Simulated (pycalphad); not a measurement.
An equivalent pycalphad script:

```python
from pycalphad import Database, equilibrium, calculate, variables as v
import numpy as np
db = Database('COST507.tdb')
comps = ['AL', 'CU', 'CR', 'VA']
phases = ['AL11CR2', 'AL13CR2', 'AL4CR', 'AL8CR5_H', 'AL8CR5_L', 'AL9CR4_H', 'AL9CR4_L', 'ALCR2', 'ALCU_DELTA', 'ALCU_EPSILON', 'ALCU_ETA', 'ALCU_PRIME', 'ALCU_THETA', 'ALCU_ZETA', 'BCC_A2', 'FCC_A1', 'GAMMA_D83', 'GAMMA_H', 'LIQUID']
eq = equilibrium(db, comps, phases, {v.X('CU'): 0.008, v.X('CR'): 0.0072, v.T: np.arange(1850, 499, -40), v.P: 101325, v.N: 1}, output=['HM', 'SM'])
```

Source of the numbers: pycalphad with the COST 507 light-alloy database (1999); pressure 1 atm. The database dates from 1999; later assessments differ in places, in temperatures and in the compounds included. Not assessed as a whole: an extrapolation from subsystems, which can miss ternary compounds. Phase fractions are per mole of atoms.

Results at three of the temperatures:

```
T = 1770.00 K, P = 101325 Pa, N = 1 mol of atoms
G = -108732 J/mol, H = 54923 J/mol, S = 92.46 J/(mol K)  (SER reference)
chemical potentials (J/mol): Al -107242, Cu -214435, Cr -195120
phase             fraction      x(Al)      x(Cu)      x(Cr)
LIQUID              1.0000     0.9848     0.0080     0.0072
```

```
T = 1090.00 K, P = 101325 Pa, N = 1 mol of atoms
G = -50668 J/mol, H = 33357 J/mol, S = 77.09 J/(mol K)  (SER reference)
chemical potentials (J/mol): Al -49574, Cu -129292, Cr -112994
phase             fraction      x(Al)      x(Cu)      x(Cr)
LIQUID              1.0000     0.9848     0.0080     0.0072
```

```
T = 1010.00 K, P = 101325 Pa, N = 1 mol of atoms
G = -44599 J/mol, H = 30561 J/mol, S = 74.42 J/(mol K)  (SER reference)
chemical potentials (J/mol): Al -43533, Cu -119838, Cr -106791
phase             fraction      x(Al)      x(Cu)      x(Cr)
LIQUID              0.9861     0.9865     0.0081     0.0054
AL13CR2             0.0139     0.8667       none     0.1333
```

Changes of the phase set, refined by bisection:

```csv
T (°C),phases above,phases below
754.9,liquid,AL13CR2 + liquid
656.5,AL13CR2 + liquid,AL13CR2 + fcc + liquid
611.9,AL13CR2 + fcc + liquid,AL13CR2 + fcc
429.3,AL13CR2 + fcc,AL13CR2 + ALCU_THETA + fcc
```

Database names, with the compositions (at.%) that they take in these runs: AL13CR2: Al 87 Cr 13; ALCU_THETA: Al 67 Cu 33. An entry "none" or "no" means that the model of the phase leaves that element out.
